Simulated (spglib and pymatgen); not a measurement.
Space group Pnma (No. 62); a = 12.9467 Å, b = 10.0076 Å, c = 8.8925 Å, α = β = γ = 90.00°

| atom | site | symmetry | x | y | z |
|---|---|---|---|---|---|
| Ba | 4c | .m. | 0.0091 | 0.2500 | 0.4174 |
| Ba | 8d | 1 | 0.1699 | 0.0197 | 0.9228 |
| Ga | 4c | .m. | 0.1093 | 0.7500 | 0.1868 |
| Se | 8d | 1 | 0.0759 | 0.5439 | 0.3132 |
| Se | 4c | .m. | 0.2061 | 0.2500 | 0.6391 |
| Se | 4c | .m. | 0.4940 | 0.2500 | 0.4590 |
| Cl | 4c | .m. | 0.2712 | 0.2500 | 0.1613 |

Problem. List the strongest reflections for Cu Kα1 radiation (λ = 1.54056 Å).

Solution. Simulated powder pattern, Cu Kα1, λ = 1.54056 Å (kinematic, ideal powder, no thermal factors, no anomalous dispersion; the 30 strongest lines at most, above 1 %, up to 2θ = 90°):

```csv
2θ (°),d (Å),I/Imax (%),hkl
13.31,6.647,9.3,(011)
19.12,4.638,11,(211)
21.48,4.133,12,(121)
22.44,3.959,20,(220)
22.89,3.883,36,(301)
27.69,3.219,100,(122)
29.09,3.067,35,(321)
29.34,3.041,42,(401)
29.39,3.036,15,(131)
30.20,2.957,49,(222)
30.70,2.910,16,(411)
31.78,2.813,9.4,(231)
32.93,2.718,31,(420)
33.21,2.695,22,(203)
34.43,2.602,26,(213)
35.86,2.502,51,(040)+(123)
37.89,2.373,16,(223)
38.80,2.319,11,(422)
39.68,2.270,9.7,(332)
40.48,2.226,23,(521)
42.97,2.103,10,(341)
46.76,1.941,16,(602)
46.99,1.932,12,(441)
49.68,1.834,9.6,(243)
50.17,1.817,11,(523)
55.23,1.662,19,(125)+(044)
57.29,1.607,11,(253)
57.62,1.598,11,(524)
60.03,1.540,9.7,(820)
60.30,1.534,9.9,(642)
```

The structure is the DFT-relaxed one (GGA, GGA+U or r2SCAN) of Materials Project entry mp-1205081. Analysis: spglib and pymatgen, 0.01 Å.
